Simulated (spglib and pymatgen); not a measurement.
```cif
data_I18Y6
_chemical_formula_sum 'Y6 I18'
_space_group_name_H-M_alt 'R-3 :H'
_space_group_IT_number 148
_space_group_name_Hall '-R 3'
_cell_length_a 7.61909
_cell_length_b 7.61909
_cell_length_c 21.62872
_cell_angle_alpha 90.000
_cell_angle_beta 90.000
_cell_angle_gamma 120.000
loop_
_atom_site_label
_atom_site_type_symbol
_atom_site_symmetry_multiplicity
_atom_site_Wyckoff_symbol
_atom_site_fract_x
_atom_site_fract_y
_atom_site_fract_z
_atom_site_occupancy
Y1 Y 6 c 0.00000 0.00000 0.16677 1
I1 I 18 f 0.33318 0.01637 0.08549 1
```

Question: Treat the ions as point charges Y +3, I -1: what are the Madelung potentials and the lattice sum per formula unit?

Answer: Ewald energy -39.25 eV per YI3 (-3787 kJ/mol). Potentials: Y (6c) -17.63 V, I (18f) 8.53 V (zero of potential: the cell average). This is the point-charge term alone, without repulsion, polarisation or covalency.

Coordinates from mp-571442 of the Materials Project (computed, not measured). Analysis: spglib and pymatgen, 0.01 Å.
